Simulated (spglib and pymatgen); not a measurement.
## HoSb in Fm-3m

Space group Fm-3m (No. 225); a = 6.162 Å, b = 6.162 Å, c = 6.162 Å, α = 90.00°, β = 90.00°, γ = 90.00°

| atom | site | symmetry | x | y | z |
|---|---|---|---|---|---|
| Ho | 4a | m-3m | 0.0000 | 0.0000 | 0.0000 |
| Sb | 4b | m-3m | 0.5000 | 0.5000 | 0.5000 |

In the conventional cell, repeated periodically, the Ho atom at (0.0000, 0.0000, 0.0000) of the first cell is replaced by Sc; no atom relaxes.

Problem. Give the symmetry of the changed crystal and its independent sites.

Solution. Cubic, point group m-3m (order 48, from 48), Pearson symbol cP8. (No energy is implied.) Sites in one of the equivalent settings:

Space group Pm-3m (No. 221); a = 6.162 Å, b = 6.162 Å, c = 6.162 Å, α = 90.00°, β = 90.00°, γ = 90.00°

```csv
atom,site,symmetry,x,y,z
Sc,1a,m-3m,0.0000,0.0000,0.0000
Sb,3d,4/mm.m,0.0000,0.0000,0.5000
Ho,3c,4/mm.m,0.0000,0.5000,0.5000
Sb,1b,m-3m,0.5000,0.5000,0.5000
```

Structure: Materials Project mp-2050, relaxed with DFT. (spglib and pymatgen; tolerance 0.01 Å.)
